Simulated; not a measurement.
Consider AlSe (GaSe type monolayer).

The cell holds 4 atoms: 2 Al and 2 Se. Its edges and angles: a = 3.736 Å, b = 3.736 Å, c = 33.000 Å, α = 90.0°, β = 90.0°, γ = 120.0°. Vacuum lies along c.

```xyz
4
Lattice="3.7355 0.0000 0.0000 -1.8678 3.2350 0.0000 0.0000 0.0000 33.0000" Properties=species:S:1:pos:R:3
Al    0.0000    2.1567   17.7821
Al    0.0000    2.1567   15.2179
Se    1.8678    1.0783   18.9549
Se    1.8678    1.0783   14.0451
```

The structure was relaxed with PBE-D3(BJ). In the band run's own cell and settings the largest force is 0.09 eV/Å. The runs that relaxed it are not among those shown.

Gaps computed with an electronic-structure code without a self-energy: PBE 2.04 eV, PBE+SOC 2.03 eV and HSE06 2.75 eV.

Q: Estimate the G0W0@PBE gap with 6×6×1 mesh, 588 empty bands, screening to 75 eV, PAW set soft_1 files.

About 3.37 eV: on its mesh the run moves the gap from 2.06 eV by +1.32 eV. A band edge moves to another state on the way. Among the scalar-relativistic levels given, HSE06 is nearest (−0.62 eV). Bands and cutoff are finite, so the gap is not at the basis limit. The miss can reach some tenths of an eV and take either sign; the mesh is an error of its own. The mesh in the plane is coarse for a sheet; gap and any exciton binding can still move on denser ones. The many-body steps are scalar-relativistic: spin-orbit coupling is not in them.

Wall times in the study that this comes from, which may hold more runs than are used here (AlSe, 4 atoms, k-mesh 6×6×1, cutoff 420 eV), all on 4 threads of Arm Neoverse V1, shared host:

| run | level | empty bands | screening cutoff | frequencies | wall time |
| --- | --- | --- | --- | --- | --- |
| SCF and bands | PBE | – | – | – | 5.3 s |
| G0W0 | PBE | 588 | 75 eV | contour deformation | 9.7 min |
| SCF and bands | HSE06 | – | – | – | 99 s |
| SCF and bands | PBE, spin-orbit | – | – | – | 18 s |

[Paths, hosts, dates, memory and timing lines, banners, echoed tables and standing remarks are left out of the program output.]

[Logs are printed without paths, hosts, clocks, repeated set-up lines and the standing remarks that a program may print on its own settings, such as how far it seeks lower states.]

[Runs of the session that timed out or met a known fault of the program may be left out.]

[Cells called generated may have been cut or substituted from an entry of the Crystallography Open Database or the Materials Project.]

[Hosts, paths, dates, database ids (printed as entryN), source tags and the programs' standing remarks are cut or masked in the printed files.]
